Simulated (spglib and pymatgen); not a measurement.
```cif
data_Ca24Ir6O36
_chemical_formula_sum 'Ca24 Ir6 O36'
_space_group_name_H-M_alt 'R-3c :H'
_space_group_IT_number 167
_space_group_name_Hall '-R 3 2"c'
_cell_length_a 9.42794
_cell_length_b 9.42794
_cell_length_c 11.25257
_cell_angle_alpha 90.000
_cell_angle_beta 90.000
_cell_angle_gamma 120.000
loop_
_atom_site_label
_atom_site_type_symbol
_atom_site_symmetry_multiplicity
_atom_site_Wyckoff_symbol
_atom_site_fract_x
_atom_site_fract_y
_atom_site_fract_z
_atom_site_occupancy
Ca1 Ca 18 e 0.36033 0.36033 0.75000 1
Ca2 Ca 6 a 0.00000 0.00000 0.25000 1
Ir1 Ir 6 b 0.00000 0.00000 0.00000 1
O1 O 36 f 0.19227 0.03300 0.10430 1
```

Task: Treat the ions as point charges Ca +2, Ir +4, O -2: what are the Madelung potentials and the lattice sum per formula unit?

Result: Ewald energy -298.21 eV per Ca4IrO6 (-28772 kJ/mol). Potentials: Ca (18e) -21.46 V, Ca (6a) -19.86 V, Ir (6b) -40.38 V, O (36f) 22.20 V (zero of potential: the cell average). This is the point-charge term alone, without repulsion, polarisation or covalency.

Structure: Materials Project mp-4100, relaxed with DFT. By spglib and pymatgen, symprec 0.01 Å.
